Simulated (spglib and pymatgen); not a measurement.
```cif
data_Ca4Cl12K4
_chemical_formula_sum 'K4 Ca4 Cl12'
_space_group_name_H-M_alt 'Pnma'
_space_group_IT_number 62
_space_group_name_Hall '-P 2ac 2n'
_cell_length_a 7.59170
_cell_length_b 10.45793
_cell_length_c 7.20899
_cell_angle_alpha 90.000
_cell_angle_beta 90.000
_cell_angle_gamma 90.000
loop_
_space_group_symop_operation_xyz
  'x, y, z'
  '-x, -y, -z'
  '-x+1/2, -y, z+1/2'
  'x+1/2, y, -z+1/2'
  'x+1/2, -y+1/2, -z+1/2'
  '-x+1/2, y+1/2, z+1/2'
  '-x, y+1/2, -z'
  'x, -y+1/2, z'
loop_
_atom_site_label
_atom_site_type_symbol
_atom_site_symmetry_multiplicity
_atom_site_Wyckoff_symbol
_atom_site_fract_x
_atom_site_fract_y
_atom_site_fract_z
_atom_site_occupancy
K1 K 4 c 0.42972 0.25000 0.02414 1
Ca1 Ca 4 a 0.00000 0.00000 0.00000 1
Cl1 Cl 8 d 0.19956 0.05367 0.30563 1
Cl2 Cl 4 c 0.03016 0.25000 0.89700 1
```

Question: With the formal charges K +1, Ca +2, Cl -1, give the electrostatic site potentials and the Ewald energy per formula unit.

Answer: Ewald energy -33.34 eV per KCaCl3 (-3217 kJ/mol). Potentials: K (4c) -8.11 V, Ca (4a) -16.05 V, Cl (8d) 8.82 V, Cl (4c) 8.85 V (zero of potential: the cell average). This is the point-charge term alone, without repulsion, polarisation or covalency.

Structure: Materials Project mp-1211643, relaxed with DFT. Analysis: spglib and pymatgen, 0.01 Å.
